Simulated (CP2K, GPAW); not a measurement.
A GPAW input for a self-consistent single point of ZrCu5 (P1, 6 atoms in the cell) (DFT LDA (Perdew-Wang 92), plane waves, GPAW PAW datasets LDA (gpaw-data 1.0.1)):

```python
from ase import Atoms
from ase.units import GPa
from gpaw import GPAW, PW

atoms = Atoms(['Zr', 'Cu', 'Cu', 'Cu', 'Cu', 'Cu'],
              cell=[[0.000000, 3.411545, 3.411545],
                    [3.411545, 0.000000, 3.411545],
                    [3.411545, 3.411545, 0.000000]],
              scaled_positions=[[0.019720, -0.003633, -0.011346],
                                [0.742048, 0.749234, 0.749744],
                                [0.344112, 0.902218, 0.373038],
                                [0.393162, 0.371032, 0.383278],
                                [0.852559, 0.388528, 0.385030],
                                [0.398399, 0.342620, 0.870256]],
              pbc=True)

calc = GPAW(mode=PW(800),
            xc='LDA',
            kpts={'size': (4, 4, 4), 'gamma': True},
            occupations={'name': 'methfessel-paxton', 'width': 0.05, 'order': 0},
            nbands=-14,
            convergence={'density': 1e-05},
            symmetry={'symmorphic': False, 'tolerance': 0.0005},
            maxiter=100,
            txt='-')

atoms.calc = calc

energy = atoms.get_potential_energy()
print('Energy (eV):', round(energy, 6))
forces = atoms.get_forces()
print('Forces (eV/Ang):')
print(forces.round(5))
stress = atoms.get_stress()
print('Stress (GPa, Voigt):', (stress / GPa).round(4))
```

Question: Give the CP2K input for the same structure, mesh, smearing and functional.

Answer: One input that does it (others would too):

```
&GLOBAL
  PROJECT bulk
  RUN_TYPE ENERGY_FORCE
  PRINT_LEVEL MEDIUM
&END GLOBAL
&FORCE_EVAL
  METHOD Quickstep
  STRESS_TENSOR ANALYTICAL
  &DFT
    BASIS_SET_FILE_NAME BASIS_MOLOPT
    POTENTIAL_FILE_NAME GTH_POTENTIALS
    &QS
      METHOD GPW
      EPS_DEFAULT 1E-10
    &END QS
    &MGRID
      CUTOFF 600
      REL_CUTOFF 40
      NGRIDS 5
    &END MGRID
    &SCF
      SCF_GUESS ATOMIC
      EPS_SCF 1E-6
      MAX_SCF 100
      ADDED_MOS 12
      &DIAGONALIZATION
        ALGORITHM STANDARD
      &END DIAGONALIZATION
      &MIXING
        METHOD BROYDEN_MIXING
        ALPHA 0.2
        NBUFFER 12
        BETA 1
      &END MIXING
      &SMEAR ON
        METHOD GAUSSIAN
        SIGMA [eV] 0.05
      &END SMEAR
    &END SCF
    &KPOINTS
      SCHEME MONKHORST-PACK 4 4 4
      GAMMA_CENTERED T
    &END KPOINTS
    &XC
      &XC_FUNCTIONAL PADE
      &END XC_FUNCTIONAL
    &END XC
    &PRINT
      &MO
        EIGENVALUES T
        OCCUPATION_NUMBERS T
        NDIGITS 8
        FILENAME mo
        &EACH
          QS_SCF 0
        &END EACH
        ADD_LAST NUMERIC
      &END MO
      &MULLIKEN ON
      &END MULLIKEN
    &END PRINT
  &END DFT
  &SUBSYS
    &CELL
      A 4.82465300 0.00000000 0.00000000
      B 2.41232700 4.17827200 0.00000000
      C 2.41232700 1.39275700 3.93931300
      PERIODIC XYZ
    &END CELL
    &COORD
      SCALED
      Zr       0.01972000    -0.00363300    -0.01134600
      Cu       0.74204800     0.74923400     0.74974400
      Cu       0.34411200     0.90221800     0.37303800
      Cu       0.39316200     0.37103200     0.38327800
      Cu       0.85255900     0.38852800     0.38503000
      Cu       0.39839900     0.34262000     0.87025600
    &END COORD
    &KIND Zr
      BASIS_SET DZVP-MOLOPT-SR-GTH
      POTENTIAL GTH-PADE-q12
    &END KIND
    &KIND Cu
      BASIS_SET DZVP-MOLOPT-SR-GTH
      POTENTIAL GTH-PADE-q11
    &END KIND
  &END SUBSYS
  &PRINT
    &FORCES ON
    &END FORCES
    &STRESS_TENSOR ON
    &END STRESS_TENSOR
  &END PRINT
&END FORCE_EVAL
```

Basis, cutoffs, solver keys and any potentials are the target program's own. This input uses DFT LDA (Pade form), GPW, DZVP-MOLOPT-SR-GTH basis, GTH-PADE potentials (GTH_POTENTIALS). LDA parametrisations can differ slightly between programs.

The starting cell comes from a database of computed structures (which also holds hypothetical and non-ambient phases and stackings), without a prior relaxation at this level. Its atoms were displaced at random from the sites of space group no. 216.
